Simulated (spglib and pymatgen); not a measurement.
Space group P2₁/c (No. 14); a = 4.3611 Å, b = 7.4018 Å, c = 8.1496 Å, α = γ = 90.00°, β = 110.39°

```csv
atom,site,symmetry,x,y,z
Ag,4e,1,0.5225,0.0088,0.2936
Ag,4e,1,0.1447,0.3070,0.4429
S,4e,1,0.7397,0.2367,0.1405
```

Generate every atomic position in the conventional cell.

12 atoms, in fractional coordinates:

```tsv
atom	x	y	z
Ag	0.4775	0.5088	0.2064
Ag	0.4775	0.9912	0.7064
Ag	0.5225	0.0088	0.2936
Ag	0.5225	0.4912	0.7936
Ag	0.1447	0.1930	0.9429
Ag	0.1447	0.3070	0.4429
Ag	0.8553	0.6930	0.5571
Ag	0.8553	0.8070	0.0571
S	0.2603	0.7367	0.3595
S	0.2603	0.7633	0.8595
S	0.7397	0.2367	0.1405
S	0.7397	0.2633	0.6405
```

Structure: Materials Project mp-610517, relaxed with DFT. (spglib and pymatgen; tolerance 0.01 Å.)
